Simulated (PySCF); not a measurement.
One ligand Y is varied and pulled off as a radical: Ti(OCH3)3–Y. Gas-phase values, no solvent. One relaxed conformer stands for each flexible species; it need not be the lowest. Multiplicities are imposed; where one is given, others were not computed. Strings in code marks are SMILES.

The charge on the central atom (Mulliken) from two functionals at the same geometries (TPSS-D3(BJ)/def2-SVP), both in PySCF: PBE-D3(BJ)/def2-TZVP and B3LYP-D3(BJ)/def2-TZVP. B3LYP has the VWN-RPA correlation part, as in Gaussian. 

```csv
species,PBE-D3(BJ)/def2-TZVP (e)
Y = Cl ([Ti(OCH3)3(Cl)]),1.25
Y = F ([Ti(OCH3)3(F)]),1.37
Y = SH ([Ti(OCH3)3(SH)]),1.21
```

What does B3LYP-D3(BJ)/def2-TZVP give for each?


- Y = Cl ([Ti(OCH3)3(Cl)]): 1.45
- Y = F ([Ti(OCH3)3(F)]): 1.58
- Y = SH ([Ti(OCH3)3(SH)]): 1.41
Over these rows, drawn at random from the members with no instability flagged (it was tested for open shells, ions and some series alone), PBE minus B3LYP-D3(BJ): mean -0.21 e, from -0.21 e to -0.20 e.
